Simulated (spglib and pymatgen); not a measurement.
```yaml
crystal:
  lattice:
    - [-2.21510, 2.21510, 5.11951]
    - [2.21510, -2.21510, 5.11951]
    - [2.21510, 2.21510, -5.11951]
  atoms:
    - { symbol: Ba, position: [0.61547, 0.61547, 0.00000] }
    - { symbol: Si, position: [0.00061, 0.00061, 0.00000] }
    - { symbol: Si, position: [0.36917, 0.86917, 0.50000] }
    - { symbol: Si, position: [0.86917, 0.36917, 0.50000] }
    - { symbol: Pd, position: [0.26227, 0.26227, 0.00000] }
```

Question: Give the reciprocal lattice vectors (with 2π) and the volume of the Brillouin zone.

Answer: rows in 1/Å:
```
0.0000  1.4183  0.6137
1.4183  0.0000  0.6137
1.4183  1.4183  0.0000
```

Zone volume 2.469 Å⁻³.

Question: Reduce the Γ-centred 12×12×12 Monkhorst–Pack mesh by symmetry and time reversal: how many points are left?

Answer: 163 of 1728.

Structure: Materials Project mp-1070137, relaxed with DFT. Analysis: spglib and pymatgen, 0.01 Å.
